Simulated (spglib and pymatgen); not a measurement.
## BaGe2 in Pnma

Space group Pnma (No. 62); a = 9.201 Å, b = 6.866 Å, c = 11.734 Å, α = 90.00°, β = 90.00°, γ = 90.00°

| atom | site | symmetry | x | y | z |
|---|---|---|---|---|---|
| Ba | 4c | .m. | 0.1553 | 0.7500 | 0.0941 |
| Ba | 4c | .m. | 0.0144 | 0.2500 | 0.3088 |
| Ge | 8d | 1 | 0.1923 | 0.0649 | 0.8521 |
| Ge | 4c | .m. | 0.0790 | 0.7500 | 0.4085 |
| Ge | 4c | .m. | 0.1959 | 0.2500 | 0.0391 |

All Ge atoms are moved by 0.15 Å along [001], the rest is kept.

Question: Which space group has the crystal after this change?

Answer: Orthorhombic, point group mm2 (order 4, from 8), Pearson symbol oP24. Sites in one of the equivalent settings:

Space group Pmn2₁ (No. 31); a = 6.8659 Å, b = 9.2007 Å, c = 11.7344 Å, α = β = γ = 90.00°

```json
[
 {"atom": "Ba", "site": "2a", "symmetry": "m..", "x": "0.0000", "y": "0.0947", "z": "0.5941"},
 {"atom": "Ba", "site": "2a", "symmetry": "m..", "x": "0.5000", "y": "0.4053", "z": "0.4059"},
 {"atom": "Ba", "site": "2a", "symmetry": "m..", "x": "0.0000", "y": "0.2644", "z": "0.1912"},
 {"atom": "Ba", "site": "2a", "symmetry": "m..", "x": "0.0000", "y": "0.7644", "z": "0.3088"},
 {"atom": "Ge", "site": "4b", "symmetry": "1", "x": "0.3149", "y": "0.0577", "z": "0.3393"},
 {"atom": "Ge", "site": "4b", "symmetry": "1", "x": "0.3149", "y": "0.5577", "z": "0.1351"},
 {"atom": "Ge", "site": "2a", "symmetry": "m..", "x": "0.5000", "y": "0.3290", "z": "0.0787"},
 {"atom": "Ge", "site": "2a", "symmetry": "m..", "x": "0.0000", "y": "0.1710", "z": "0.8957"},
 {"atom": "Ge", "site": "2a", "symmetry": "m..", "x": "0.0000", "y": "0.4459", "z": "0.4482"},
 {"atom": "Ge", "site": "2a", "symmetry": "m..", "x": "0.0000", "y": "0.9459", "z": "0.0263"}
]
```

Structure: Materials Project mp-2139, relaxed with DFT. Analysis: spglib and pymatgen, 0.01 Å.
